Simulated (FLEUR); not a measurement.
**1 ML Co on W(110), 1 substrate layers: a ladder in the k mesh**

Wanted: the cheapest choice of the k mesh that holds the magnetic results of 1 ML Co on W(110), 1 substrate layers.

Calculated with FLEUR MaX-R8.1; PBEsol; all-electron FLAPW film, Dirac cores, scalar-relativistic bands.

This is a report of a sequence of runs, with most program output left out.

## 1. The structure

The cell holds 2 atoms: 1 W and 1 Co. Its edges and angles: a = 2.741 Å, b = 2.741 Å, c = 16.089 Å, α = 90.0°, β = 90.0°, γ = 109.5°. Pseudomorphic film on a typed substrate lattice, hard-sphere layer spacings, unrelaxed. Vacuum lies along c.

## 2. Rung 1 (mesh 4×4×1), start ferro +

The ladder starts at a coarse mesh; cost grows with the number of points.

inpgen writes inp.xml from crystal.txt; cutoffs, mixing, functional, smearing and local orbitals are then set in the file. The k list default-1 (kpts.xml, not shown) is a Γ-centred 4×4×1 mesh; where the ranks do not divide the number of points, some are split in two of half the weight.

Contents of inp.xml:

```
<?xml version="1.0" encoding="UTF-8" standalone="no"?>
<fleurInput fleurInputVersion="0.39">
   <comment>
      CoW
   </comment>
   <calculationSetup>
      <cutoffs Kmax="3.6" Gmax="10.8" GmaxXC="10.8" numbands="0"/>
      <scfLoop itmax="120" minDistance="0.00002" maxIterBroyd="15" imix="Anderson" alpha="0.03" precondParam="0.0" spinf="2.0" sdNocoIR="T"/>
      <coreElectrons ctail="T" frcor="F" kcrel="1" coretail_lmax="0"/>
      <xcFunctional name="PBEs" relativisticCorrections="F"/>
      <magnetism jspins="2"/>
      <soc l_soc="F" theta="0.0" phi="0.0" spav="F"/>
      <expertModes spex="0" secvar="F"/>
      <geometryOptimization l_f="F" forcealpha="1.0" forcemix="BFGS" epsdisp="0.00001" epsforce="0.00001"/>
      <ldaU l_linMix="F" mixParam="0.05" spinf="1.0"/>
   </calculationSetup>
   <cell>
      <bzIntegration valenceElectrons="31.0" mode="hist" fermiSmearingEnergy="0.00183747">
         <kPointListSelection listName="default-1"/>
         <xi:include xmlns:xi="http://www.w3.org/2001/XInclude" href="kpts.xml"> </xi:include>
      </bzIntegration>
      <xi:include xmlns:xi="http://www.w3.org/2001/XInclude" href="sym.xml"> </xi:include>
      <filmLattice scale="1.0" dVac="9.45" dTilda="11.95">
         <bravaisMatrixFilm>
            <row-1>    2.9901986846301867    -4.2287799887506399</row-1>
            <row-2>    2.9901986846301867     4.2287799887506399</row-2>
         </bravaisMatrixFilm>
         <vacuumEnergyParameters vacuum="1" spinUp="-.25" spinDown="-.25"/>
         <vacuumEnergyParameters vacuum="2" spinUp="-.25" spinDown="-.25"/>
      </filmLattice>
   </cell>
   <atomSpecies>
      <species name="Tungsten (W)" element="W" atomicNumber="74">
         <mtSphere radius="2.35" gridPoints="777" logIncrement="0.017"/>
         <atomicCutoffs lmax="8" lnonsphr="6"/>
         <electronConfig flipSpins="F">
            <coreConfig>(1s1/2) (2s1/2) (2p1/2) (2p3/2) (3s1/2) (3p1/2) (3p3/2) (4s1/2) (3d3/2) (3d5/2) (4p1/2) (4p3/2) (4d3/2) (4d5/2) (4f5/2) (4f7/2)</coreConfig>
            <valenceConfig>(5s1/2) (5p1/2) (5p3/2) (6s1/2) (5d3/2) (5d5/2)</valenceConfig>
            <stateOccupation state="(5d3/2)" spinUp="0.800000" spinDown="0.800000"/>
            <stateOccupation state="(5d5/2)" spinUp="1.200000" spinDown="1.200000"/>
         </electronConfig>
         <energyParameters s="6" p="6" d="5" f="5"/>
         <lo type="SCLO" l="0" n="5" eDeriv="0"/>
         <lo type="SCLO" l="1" n="5" eDeriv="0"/>
      </species>
      <species name="Cobalt (Co2.000" element="Co" atomicNumber="27">
         <mtSphere radius="2.35" gridPoints="777" logIncrement="0.016"/>
         <atomicCutoffs lmax="8" lnonsphr="6"/>
         <electronConfig flipSpins="F">
            <coreConfig>(1s1/2) (2s1/2) (2p1/2) (2p3/2)</coreConfig>
            <valenceConfig>(3s1/2) (3p1/2) (3p3/2) (4s1/2) (3d3/2) (3d5/2)</valenceConfig>
            <stateOccupation state="(3d3/2)" spinUp="1.5" spinDown="1.3"/>
            <stateOccupation state="(3d5/2)" spinUp="3.0" spinDown="1.2"/>
         </electronConfig>
         <energyParameters s="4" p="4" d="3" f="4"/>
         <lo type="SCLO" l="0" n="3" eDeriv="0"/>
         <lo type="SCLO" l="1" n="3" eDeriv="0"/>
      </species>
   </atomSpecies>
   <atomGroups>
      <atomGroup species="Tungsten (W)">
         <filmPos label="                   1">.0000000000 .0000000000 -1.9734669799</filmPos>
         <force calculate="T" relaxXYZ="TTT"/>
      </atomGroup>
      <atomGroup species="Cobalt (Co2.000">
         <filmPos label="                   2">1.000/2.000 1.000/2.000 1.9734669799</filmPos>
         <force calculate="T" relaxXYZ="TTT"/>
      </atomGroup>
   </atomGroups>
   <output dos="F" band="F" slice="F">
      <bandDOS minEnergy="-.5*Htr" maxEnergy="0.5*Htr" sigma="0.015" storeEVData="T"/>
      <plotting iplot="0" polar="F">
         <plot TwoD="T" vec1="  1.0  0.0  0.0" vec2="  0.0  1.0  0.0" vec3="  0.0  0.0  1.0" zero="  0.0  0.0 -0.5" file="plot"/>
      </plotting>
      <moessbauerParams electricFieldGradient="F" isomerShift="F" coreHyperfine="F" valenceHyperfine="F"/>
   </output>
</fleurInput>
```

Contents of crystal.txt:

```
CoW
&input film=T cartesian=F /
1.58234500000  -2.23777400000  0.00000000000
1.58234500000  2.23777400000  0.00000000000
0.00000000000  0.00000000000  1.00000000000
1.8897261246
1.0 1.0 1.0

2
74 0.00000000000  0.00000000000  -1.97346697988
27 0.50000000000  0.50000000000  1.97346697988 : 2.000

&kpt div1=4 div2=4 div3=1 gamma=T /
```

Started as:

```
$ OMP_NUM_THREADS=1 inpgen -f crystal.txt > inpgen.log  # inp.xml is then edited as shown
$ OMP_NUM_THREADS=4 fleur_MPI > fleur.log
```

Wall time 43 s (1 MPI rank of Arm Neoverse V1, shared host); peak memory 0.12 GiB.

Read from the output:

```yaml
free_energy: -477656.2185 eV
program_s_band_gap_on_this_mesh_in_a_metal_only_a_level_spacing: 0.04877 eV
magnetization: 1.597 μB
final_state: ferromagnetic
largest_moment: 1.679 μB
```

After 38 cycles the largest moment stands at 1.68 μB.

## 3. Rung 1 (mesh 2×4×1), start antiferro q=(1/2,1/2,0) +-

The second start gives the energy difference between the two end states, the quantity that is followed up the ladder. Its q is in fractions of the primitive cell's reciprocal vectors.

The k list default-1 (kpts.xml, not shown) is a Γ-centred 2×4×1 mesh.

Edit inp.xml of step 2 so:

```diff
@@ -17,3 +17,3 @@
    <cell>
-      <bzIntegration valenceElectrons="31.0" mode="hist" fermiSmearingEnergy="0.00183747">
+      <bzIntegration valenceElectrons="62.0" mode="hist" fermiSmearingEnergy="0.00183747">
          <kPointListSelection listName="default-1"/>
@@ -24,4 +24,4 @@
          <bravaisMatrixFilm>
-            <row-1>    2.9901986846301867    -4.2287799887506399</row-1>
-            <row-2>    2.9901986846301867     4.2287799887506399</row-2>
+            <row-1>    5.9803973692603734    -8.4575599775012797</row-1>
+            <row-2>    5.9803973692603734     0.0000000000000000</row-2>
          </bravaisMatrixFilm>
@@ -58,2 +58,15 @@
       </species>
+      <species name="Cobalt (Co-2.000" element="Co" atomicNumber="27">
+         <mtSphere radius="2.35" gridPoints="777" logIncrement="0.016"/>
+         <atomicCutoffs lmax="8" lnonsphr="6"/>
+         <electronConfig flipSpins="F">
+            <coreConfig>(1s1/2) (2s1/2) (2p1/2) (2p3/2)</coreConfig>
+            <valenceConfig>(3s1/2) (3p1/2) (3p3/2) (4s1/2) (3d3/2) (3d5/2)</valenceConfig>
+            <stateOccupation state="(3d3/2)" spinUp="1.3" spinDown="1.5"/>
+            <stateOccupation state="(3d5/2)" spinUp="1.2" spinDown="3.0"/>
+         </electronConfig>
+         <energyParameters s="4" p="4" d="3" f="4"/>
+         <lo type="SCLO" l="0" n="3" eDeriv="0"/>
+         <lo type="SCLO" l="1" n="3" eDeriv="0"/>
+      </species>
    </atomSpecies>
@@ -64,4 +77,12 @@
       </atomGroup>
+      <atomGroup species="Tungsten (W)">
+         <filmPos label="                   2">1.000/2.000 .0000000000 -1.9734669799</filmPos>
+         <force calculate="T" relaxXYZ="TTT"/>
+      </atomGroup>
       <atomGroup species="Cobalt (Co2.000">
-         <filmPos label="                   2">1.000/2.000 1.000/2.000 1.9734669799</filmPos>
+         <filmPos label="                   3">.0000000000 1.000/2.000 1.9734669799</filmPos>
+         <force calculate="T" relaxXYZ="TTT"/>
+      </atomGroup>
+      <atomGroup species="Cobalt (Co-2.000">
+         <filmPos label="                   4">1.000/2.000 1.000/2.000 1.9734669799</filmPos>
          <force calculate="T" relaxXYZ="TTT"/>
```

Contents of crystal.txt:

```
CoW
&input film=T cartesian=F /
3.16469000000  -4.47554800000  0.00000000000
3.16469000000  0.00000000000  0.00000000000
0.00000000000  0.00000000000  1.00000000000
1.8897261246
1.0 1.0 1.0

4
74 0.00000000000  0.00000000000  -1.97346697988
74 0.50000000000  0.00000000000  -1.97346697988
27 0.00000000000  0.50000000000  1.97346697988 : 2.000
27 0.50000000000  0.50000000000  1.97346697988 : -2.000

&kpt div1=2 div2=4 div3=1 gamma=T /
```

Started as:

```
$ OMP_NUM_THREADS=1 inpgen -f crystal.txt > inpgen.log  # inp.xml is then edited as shown
$ OMP_NUM_THREADS=2 mpirun -n 2 fleur_MPI > fleur.log
```

It took 2.2 min on 2 MPI ranks; peak memory 0.44 GiB; 5.5 min of CPU time.

Spin moment in the muffin-tin sphere by atom:

| atom | spin moment in the muffin-tin sphere (μB) |
| --- | --- |
| W1 | -0.08 |
| W2 | 0.08 |
| Co3 | 1.37 |
| Co4 | -1.37 |

Numbers from this step:

| Quantity | Value |
| --- | --- |
| free energy | -955312.2355 eV |
| program's band gap on this mesh (in a metal only a level spacing) | 0.09657 eV |
| magnetization | 0 μB |
| final state | antiferromagnetic |

This start lies +100.7 meV a seeded atom from the first; its largest moment is 1.37 μB.

## 4. Rung 2 (mesh 6×6×1), start ferro +

The k list default-1 (kpts.xml, not shown) is a Γ-centred 6×6×1 mesh.

Edit inp.xml of step 3 so:

```diff
@@ -17,3 +17,3 @@
    <cell>
-      <bzIntegration valenceElectrons="62.0" mode="hist" fermiSmearingEnergy="0.00183747">
+      <bzIntegration valenceElectrons="31.0" mode="hist" fermiSmearingEnergy="0.00183747">
          <kPointListSelection listName="default-1"/>
@@ -24,4 +24,4 @@
          <bravaisMatrixFilm>
-            <row-1>    5.9803973692603734    -8.4575599775012797</row-1>
-            <row-2>    5.9803973692603734     0.0000000000000000</row-2>
+            <row-1>    2.9901986846301867    -4.2287799887506399</row-1>
+            <row-2>    2.9901986846301867     4.2287799887506399</row-2>
          </bravaisMatrixFilm>
@@ -58,15 +58,2 @@
       </species>
-      <species name="Cobalt (Co-2.000" element="Co" atomicNumber="27">
-         <mtSphere radius="2.35" gridPoints="777" logIncrement="0.016"/>
-         <atomicCutoffs lmax="8" lnonsphr="6"/>
-         <electronConfig flipSpins="F">
-            <coreConfig>(1s1/2) (2s1/2) (2p1/2) (2p3/2)</coreConfig>
-            <valenceConfig>(3s1/2) (3p1/2) (3p3/2) (4s1/2) (3d3/2) (3d5/2)</valenceConfig>
-            <stateOccupation state="(3d3/2)" spinUp="1.3" spinDown="1.5"/>
-            <stateOccupation state="(3d5/2)" spinUp="1.2" spinDown="3.0"/>
-         </electronConfig>
-         <energyParameters s="4" p="4" d="3" f="4"/>
-         <lo type="SCLO" l="0" n="3" eDeriv="0"/>
-         <lo type="SCLO" l="1" n="3" eDeriv="0"/>
-      </species>
    </atomSpecies>
@@ -77,12 +64,4 @@
       </atomGroup>
-      <atomGroup species="Tungsten (W)">
-         <filmPos label="                   2">1.000/2.000 .0000000000 -1.9734669799</filmPos>
-         <force calculate="T" relaxXYZ="TTT"/>
-      </atomGroup>
       <atomGroup species="Cobalt (Co2.000">
-         <filmPos label="                   3">.0000000000 1.000/2.000 1.9734669799</filmPos>
-         <force calculate="T" relaxXYZ="TTT"/>
-      </atomGroup>
-      <atomGroup species="Cobalt (Co-2.000">
-         <filmPos label="                   4">1.000/2.000 1.000/2.000 1.9734669799</filmPos>
+         <filmPos label="                   2">1.000/2.000 1.000/2.000 1.9734669799</filmPos>
          <force calculate="T" relaxXYZ="TTT"/>
```

Contents of crystal.txt:

```
CoW
&input film=T cartesian=F /
1.58234500000  -2.23777400000  0.00000000000
1.58234500000  2.23777400000  0.00000000000
0.00000000000  0.00000000000  1.00000000000
1.8897261246
1.0 1.0 1.0

2
74 0.00000000000  0.00000000000  -1.97346697988
27 0.50000000000  0.50000000000  1.97346697988 : 2.000

&kpt div1=6 div2=6 div3=1 gamma=T /
```

Started as:

```
$ OMP_NUM_THREADS=1 inpgen -f crystal.txt > inpgen.log  # inp.xml is then edited as shown
$ OMP_NUM_THREADS=1 mpirun -n 4 fleur_MPI > fleur.log
```

It took 42 s on 4 MPI ranks; peak memory 0.34 GiB; 2.8 min of CPU time.

This step gave:

```
free energy                                                       : -477656.2585 eV
program's band gap on this mesh (in a metal only a level spacing) : 0.1206 eV
magnetization                                                     : 1.461 μB
final state                                                       : ferromagnetic, with opposed induced moments
largest moment                                                    : 1.600 μB
```

The largest moment moves by -0.08 μB from rung 1, at 2.3 times its CPU time.

## 5. Rung 2 (mesh 3×6×1), start antiferro q=(1/2,1/2,0) +-

The k list default-1 (kpts.xml, not shown) is a Γ-centred 3×6×1 mesh.

Edit inp.xml of step 4 so:

```diff
@@ -17,3 +17,3 @@
    <cell>
-      <bzIntegration valenceElectrons="31.0" mode="hist" fermiSmearingEnergy="0.00183747">
+      <bzIntegration valenceElectrons="62.0" mode="hist" fermiSmearingEnergy="0.00183747">
          <kPointListSelection listName="default-1"/>
@@ -24,4 +24,4 @@
          <bravaisMatrixFilm>
-            <row-1>    2.9901986846301867    -4.2287799887506399</row-1>
-            <row-2>    2.9901986846301867     4.2287799887506399</row-2>
+            <row-1>    5.9803973692603734    -8.4575599775012797</row-1>
+            <row-2>    5.9803973692603734     0.0000000000000000</row-2>
          </bravaisMatrixFilm>
@@ -58,2 +58,15 @@
       </species>
+      <species name="Cobalt (Co-2.000" element="Co" atomicNumber="27">
+         <mtSphere radius="2.35" gridPoints="777" logIncrement="0.016"/>
+         <atomicCutoffs lmax="8" lnonsphr="6"/>
+         <electronConfig flipSpins="F">
+            <coreConfig>(1s1/2) (2s1/2) (2p1/2) (2p3/2)</coreConfig>
+            <valenceConfig>(3s1/2) (3p1/2) (3p3/2) (4s1/2) (3d3/2) (3d5/2)</valenceConfig>
+            <stateOccupation state="(3d3/2)" spinUp="1.3" spinDown="1.5"/>
+            <stateOccupation state="(3d5/2)" spinUp="1.2" spinDown="3.0"/>
+         </electronConfig>
+         <energyParameters s="4" p="4" d="3" f="4"/>
+         <lo type="SCLO" l="0" n="3" eDeriv="0"/>
+         <lo type="SCLO" l="1" n="3" eDeriv="0"/>
+      </species>
    </atomSpecies>
@@ -64,4 +77,12 @@
       </atomGroup>
+      <atomGroup species="Tungsten (W)">
+         <filmPos label="                   2">1.000/2.000 .0000000000 -1.9734669799</filmPos>
+         <force calculate="T" relaxXYZ="TTT"/>
+      </atomGroup>
       <atomGroup species="Cobalt (Co2.000">
-         <filmPos label="                   2">1.000/2.000 1.000/2.000 1.9734669799</filmPos>
+         <filmPos label="                   3">.0000000000 1.000/2.000 1.9734669799</filmPos>
+         <force calculate="T" relaxXYZ="TTT"/>
+      </atomGroup>
+      <atomGroup species="Cobalt (Co-2.000">
+         <filmPos label="                   4">1.000/2.000 1.000/2.000 1.9734669799</filmPos>
          <force calculate="T" relaxXYZ="TTT"/>
```

Contents of crystal.txt:

```
CoW
&input film=T cartesian=F /
3.16469000000  -4.47554800000  0.00000000000
3.16469000000  0.00000000000  0.00000000000
0.00000000000  0.00000000000  1.00000000000
1.8897261246
1.0 1.0 1.0

4
74 0.00000000000  0.00000000000  -1.97346697988
74 0.50000000000  0.00000000000  -1.97346697988
27 0.00000000000  0.50000000000  1.97346697988 : 2.000
27 0.50000000000  0.50000000000  1.97346697988 : -2.000

&kpt div1=3 div2=6 div3=1 gamma=T /
```

The job ended after 2.7 min (4 MPI ranks; peak memory 0.68 GiB).

Read from the output:

```yaml
free_energy: -955312.2669 eV
magnetization: 0 μB
final_state: antiferromagnetic
largest_moment: 1.373 μB
```

This start lies +125.0 meV a seeded atom from the first, a change of +24.3 meV since rung 1; its largest moment is 1.37 μB.

## 6. Rung 3 (mesh 8×8×1), start ferro +

The k list default-1 (kpts.xml, not shown) is a Γ-centred 8×8×1 mesh.

Edit inp.xml of step 5 so:

```diff
@@ -17,3 +17,3 @@
    <cell>
-      <bzIntegration valenceElectrons="62.0" mode="hist" fermiSmearingEnergy="0.00183747">
+      <bzIntegration valenceElectrons="31.0" mode="hist" fermiSmearingEnergy="0.00183747">
          <kPointListSelection listName="default-1"/>
@@ -24,4 +24,4 @@
          <bravaisMatrixFilm>
-            <row-1>    5.9803973692603734    -8.4575599775012797</row-1>
-            <row-2>    5.9803973692603734     0.0000000000000000</row-2>
+            <row-1>    2.9901986846301867    -4.2287799887506399</row-1>
+            <row-2>    2.9901986846301867     4.2287799887506399</row-2>
          </bravaisMatrixFilm>
@@ -58,15 +58,2 @@
       </species>
-      <species name="Cobalt (Co-2.000" element="Co" atomicNumber="27">
-         <mtSphere radius="2.35" gridPoints="777" logIncrement="0.016"/>
-         <atomicCutoffs lmax="8" lnonsphr="6"/>
-         <electronConfig flipSpins="F">
-            <coreConfig>(1s1/2) (2s1/2) (2p1/2) (2p3/2)</coreConfig>
-            <valenceConfig>(3s1/2) (3p1/2) (3p3/2) (4s1/2) (3d3/2) (3d5/2)</valenceConfig>
-            <stateOccupation state="(3d3/2)" spinUp="1.3" spinDown="1.5"/>
-            <stateOccupation state="(3d5/2)" spinUp="1.2" spinDown="3.0"/>
-         </electronConfig>
-         <energyParameters s="4" p="4" d="3" f="4"/>
-         <lo type="SCLO" l="0" n="3" eDeriv="0"/>
-         <lo type="SCLO" l="1" n="3" eDeriv="0"/>
-      </species>
    </atomSpecies>
@@ -77,12 +64,4 @@
       </atomGroup>
-      <atomGroup species="Tungsten (W)">
-         <filmPos label="                   2">1.000/2.000 .0000000000 -1.9734669799</filmPos>
-         <force calculate="T" relaxXYZ="TTT"/>
-      </atomGroup>
       <atomGroup species="Cobalt (Co2.000">
-         <filmPos label="                   3">.0000000000 1.000/2.000 1.9734669799</filmPos>
-         <force calculate="T" relaxXYZ="TTT"/>
-      </atomGroup>
-      <atomGroup species="Cobalt (Co-2.000">
-         <filmPos label="                   4">1.000/2.000 1.000/2.000 1.9734669799</filmPos>
+         <filmPos label="                   2">1.000/2.000 1.000/2.000 1.9734669799</filmPos>
          <force calculate="T" relaxXYZ="TTT"/>
```

Contents of crystal.txt:

```
CoW
&input film=T cartesian=F /
1.58234500000  -2.23777400000  0.00000000000
1.58234500000  2.23777400000  0.00000000000
0.00000000000  0.00000000000  1.00000000000
1.8897261246
1.0 1.0 1.0

2
74 0.00000000000  0.00000000000  -1.97346697988
27 0.50000000000  0.50000000000  1.97346697988 : 2.000

&kpt div1=8 div2=8 div3=1 gamma=T /
```

Run time: 49 s. Hardware: 4 MPI ranks; peak memory 0.34 GiB; 3.2 min of CPU time.

Numbers from this step:

```yaml
free_energy: -477656.2762 eV
program_s_band_gap_on_this_mesh_in_a_metal_only_a_level_spacing: 0.01406 eV
magnetization: 1.650 μB
final_state: ferromagnetic
largest_moment: 1.694 μB
```

The largest moment moves by +0.09 μB from rung 2, at 1.2 times its CPU time.

(Continued in part 2 of 2.)

[Logs and program files are shortened in this print: banners, set-up blocks, solver, clock and traceback lines can be left out without a mark of their own.]

[Logs are printed without paths, hosts, clocks, repeated set-up lines and the standing remarks that a program may print on its own settings, such as how far it seeks lower states.]

[Hosts, paths, dates, database ids (printed as entryN), source tags and the programs' standing remarks are cut or masked in the printed files.]

[Where a cell is said to come from a database of computed structures, the database is the Materials Project.]
